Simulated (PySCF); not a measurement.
Gas-phase reaction: Au + F → AuF

Energies from PySCF, thermal terms from the rigid-rotor harmonic-oscillator model, ideal gas at 1 bar. † marks an energy on the PBE0/def2-TZVP geometry and frequencies. MP2 and CCSD(T) freeze the core. Open shells (unrestricted): Au (multiplicity 2), F (multiplicity 2, electronic degeneracy 6); the rest are closed-shell singlets. Spin-orbit splitting is ignored; it lowers the true energy and changes the entropy of F. B3LYP is the form with VWN-RPA correlation. Au: scalar-relativistic def2 core potential, no spin-orbit coupling. MP2 isn't extrapolated to the basis-set limit; its ΔH°(298 K) is -236.9 kJ in def2-SVP and -279.2 kJ in def2-TZVPP. CCSD(T) isn't extrapolated to the basis-set limit; its ΔH°(298 K) is -234.8 kJ in def2-SVP and -267.2 kJ in def2-TZVPP. The harmonic model lacks anharmonicity and excited electronic states, which grow with temperature; levels with a mode under 35 cm⁻¹ are left out. Warning, large T1 diagnostic: AuF (CCSD(T)/def2-SVP†).

ΔH° and ΔS° at 298 K: B3LYP/def2-TZVP† -267 kJ, -99 J/K; BLYP/def2-TZVP† -295 kJ, -99 J/K; CCSD(T)/def2-SVP† -235 kJ, -99 J/K; MP2/def2-SVP† -237 kJ, -99 J/K; MP2/def2-TZVPP† -279 kJ, -99 J/K.

Question: With the heat capacities included, give log10 K (1 bar) at 600, 1200, 1400, 1600, 1800 K from B3LYP/def2-TZVP†, BLYP/def2-TZVP†, CCSD(T)/def2-SVP†, MP2/def2-SVP†, MP2/def2-TZVPP†.

Answer: 
```json
[
 {"T (K)": "600", "B3LYP/def2-TZVP†": "18.0", "BLYP/def2-TZVP†": "20.5", "CCSD(T)/def2-SVP†": "15.2", "MP2/def2-SVP†": "15.4", "MP2/def2-TZVPP†": "19.1"},
 {"T (K)": "1200", "B3LYP/def2-TZVP†": "6.3", "BLYP/def2-TZVP†": "7.5", "CCSD(T)/def2-SVP†": "4.9", "MP2/def2-SVP†": "5.0", "MP2/def2-TZVPP†": "6.8"},
 {"T (K)": "1400", "B3LYP/def2-TZVP†": "4.6", "BLYP/def2-TZVP†": "5.6", "CCSD(T)/def2-SVP†": "3.4", "MP2/def2-SVP†": "3.4", "MP2/def2-TZVPP†": "5.0"},
 {"T (K)": "1600", "B3LYP/def2-TZVP†": "3.3", "BLYP/def2-TZVP†": "4.2", "CCSD(T)/def2-SVP†": "2.2", "MP2/def2-SVP†": "2.3", "MP2/def2-TZVPP†": "3.7"},
 {"T (K)": "1800", "B3LYP/def2-TZVP†": "2.3", "BLYP/def2-TZVP†": "3.1", "CCSD(T)/def2-SVP†": "1.4", "MP2/def2-SVP†": "1.4", "MP2/def2-TZVPP†": "2.7"}
]
```
